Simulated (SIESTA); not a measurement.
Input and output of a self-consistent single point for PtAl₂ (P1, 3 atoms in the cell) (SIESTA).

Method of the run: GGA PBE, numerical atomic orbitals TZP, PseudoDojo PBE standard norm-conserving potentials (rewritten from UPF to PSML) in SIESTA.

The change in words: atoms moved at random. Reference geometry:
```xyz
3
Lattice="0.0000 2.9000 2.9000 2.9000 0.0000 2.9000 2.9000 2.9000 0.0000" Properties=species:S:1:pos:R:3 pbc="T T T"
Al     1.4500     1.4500     1.4500
Al     4.3501     4.3501     4.3501
Pt     0.0000     0.0000     0.0000
```

Reference input (self-consistent single point, DFT, GGA PBE, numerical atomic orbitals TZP, PseudoDojo PBE standard norm-conserving potentials (rewritten from UPF to PSML)): XC.functional = GGA; XC.authors = PBE; potentials = PseudoDojo PBE standard; PAO.BasisSize = TZP; PAO.EnergyShift = 0.01 Ry; MeshCutoff = 400 Ry; kgrid.MonkhorstPack = 13 13 13; OccupationFunction = FD; ElectronicTemperature = 0.1 eV; MaxSCFIterations = 150; SCF.Mixer.Method = Pulay; SCF.Mixer.Weight = 0.1. This run's input differs from it in these lines:

```diff
@@ -18,5 +18,5 @@
 %block AtomicCoordinatesAndAtomicSpecies
-     1.450018500    1.450018500    1.450018500  1
-     4.350055500    4.350055500    4.350055500  1
-     0.000000000    0.000000000    0.000000000  2
+     1.435785118    1.445363941    1.462073954  1
+     4.376347235    4.371730377    4.296932622  1
+    -0.012061254   -0.017020317    0.041064524  2
 %endblock AtomicCoordinatesAndAtomicSpecies
```

Log, with long lists cut:

```
        iscf     Eharris(eV)        E_KS(eV)     FreeEng(eV)     dDmax    Ef(eV) dHmax(eV)
   scf:    1    -3613.581414    -3664.329014    -3664.391457  1.741688 -2.888722 24.686723
   scf:    2    -3684.863347    -3675.829049    -3675.875378  0.099231 -3.419758 14.182808
   scf:    3    -3683.094927    -3681.044872    -3681.081263  0.165633 -3.963159  1.720171
   scf:    4    -3680.733558    -3680.998436    -3681.033544  0.059478 -4.092018  1.783513
   scf:    5    -3681.158365    -3681.101972    -3681.137746  0.033981 -4.042074  0.410482
   [... 2 lines left out ...]
   scf:    8    -3681.106624    -3681.106648    -3681.142632  0.000326 -4.026899  0.053911
   scf:    9    -3681.106805    -3681.106750    -3681.142714  0.000672 -4.028946  0.006174
   scf:   10    -3681.106755    -3681.106753    -3681.142715  0.000104 -4.029097  0.001643
   scf:   11    -3681.106754    -3681.106753    -3681.142715  0.000032 -4.029151  0.000007
SCF Convergence by DM+H criterion
max |DM_out - DM_in|         :     0.0000321057
max |H_out - H_in|      (eV) :     0.0000069259
SCF cycle converged after 11 iterations

Using DM_out to compute the final energy and forces

siesta: E_KS(eV) =            -3681.1068

siesta: E_KS - E_eggbox =     -3681.1068

siesta: Atomic forces (eV/Ang):
     1    0.114611   -0.000408   -0.021697
     2   -0.255441   -0.216705    0.679526
     3    0.141622    0.218998   -0.654502
   Tot    0.000792    0.001884    0.003326
   Max    0.679526
   Res    0.347045    sqrt( Sum f_i^2 / 3N )
   Max    0.679526    constrained

Stress tensor Voigt[x,y,z,yz,xz,xy] (kbar):     -118.11     -117.65     -117.07      -12.09       -7.49       22.72
(Free)E + p*V (eV/cell)    -3677.5619
Target enthalpy (eV/cell)    -3681.1427

   [... lines left out ...]
siesta: FreeEng =     -3681.142715
   [... lines left out ...]
siesta:    -0.073717    0.014180   -0.004678
siesta:     0.014180   -0.073432   -0.007548
siesta:    -0.004678   -0.007548   -0.073072

siesta: Cell volume =         48.779867 Ang**3

siesta: Pressure (static):
siesta:                Solid            Molecule  Units
siesta:           0.00079951          0.00072933  Ry/Bohr**3
siesta:           0.07340719          0.06696377  eV/Ang**3
siesta:         117.61128312        107.28778250  kBar
```

The run converged in 11 iterations. Against the reference run the free energy goes up by 13.9 meV/atom, the pressure goes from 11.27 to 11.76 GPa and the largest force goes from 0.000 to 0.758 eV/Å.

The starting cell has typed, rounded lattice constants, without a prior relaxation at this level. Its lattice was rescaled by a random factor within 2.5 % of one. For this run, on top of that: atoms moved at random. Spin polarisation is off. Values carry the incompleteness of an atom-centred basis. With a pressure of about 12 GPa the cell is away from its equilibrium volume at this level.

Cost on one core of a shared machine: roughly 4 min.
